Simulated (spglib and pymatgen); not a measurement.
This cell was written in a non-standard basis with a shifted origin.

```xyz
4
Lattice="-1.7210 2.9808 11.0623 -5.1629 2.9808 -11.0623 0.0000 0.0000 11.0623" Properties=species:S:1:pos:R:3 pbc="T T T"
Hg    -4.5910     3.1767     2.5688
Hg    -2.8700     2.1831    -0.1968
Hg    -2.8700     2.1831     5.3344
Hg    -1.1490     1.1895     8.0999
```

Question: Determine the space group and list the independent atoms.

Answer: Hexagonal, point group 6/mmm, Pearson symbol hP4; the primitive cell holds 4 atoms. Sites, in one of the equivalent choices of origin:

Space group P6₃/mmc (No. 194); a = 3.442 Å, b = 3.442 Å, c = 11.062 Å, α = 90.00°, β = 90.00°, γ = 120.00°

```tsv
atom	site	symmetry	x	y	z
Hg	2a	-3m.	0.0000	0.0000	0.0000
Hg	2c	-6m2	0.3333	0.6667	0.2500
```

Coordinates from mp-1184709 of the Materials Project (computed, not measured). (spglib and pymatgen; tolerance 0.01 Å.)
